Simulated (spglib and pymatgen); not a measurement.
Space group Pbcm (No. 57); a = 6.8499 Å, b = 6.7033 Å, c = 7.7665 Å, α = 90.00°, β = 90.00°, γ = 90.00°

```csv
atom,site,symmetry,x,y,z
K,4c,2..,0.1988,0.2500,0.0000
C,4d,..m,0.2317,0.7872,0.2500
S,4d,..m,0.6048,0.1103,0.2500
N,4d,..m,0.1117,0.9162,0.2500
```

### Question
Generate every atomic position in the conventional cell.

### Answer
16 atoms, in fractional coordinates:

| atom | x | y | z |
|---|---|---|---|
| K | 0.1988 | 0.2500 | 0.0000 |
| K | 0.1988 | 0.2500 | 0.5000 |
| K | 0.8012 | 0.7500 | 0.0000 |
| K | 0.8012 | 0.7500 | 0.5000 |
| C | 0.2317 | 0.7128 | 0.7500 |
| C | 0.2317 | 0.7872 | 0.2500 |
| C | 0.7683 | 0.2128 | 0.7500 |
| C | 0.7683 | 0.2872 | 0.2500 |
| S | 0.3952 | 0.6103 | 0.2500 |
| S | 0.3952 | 0.8897 | 0.7500 |
| S | 0.6048 | 0.1103 | 0.2500 |
| S | 0.6048 | 0.3897 | 0.7500 |
| N | 0.1117 | 0.5838 | 0.7500 |
| N | 0.1117 | 0.9162 | 0.2500 |
| N | 0.8883 | 0.0838 | 0.7500 |
| N | 0.8883 | 0.4162 | 0.2500 |

Structure: Materials Project mp-6511, relaxed with DFT. (spglib and pymatgen; tolerance 0.01 Å.)
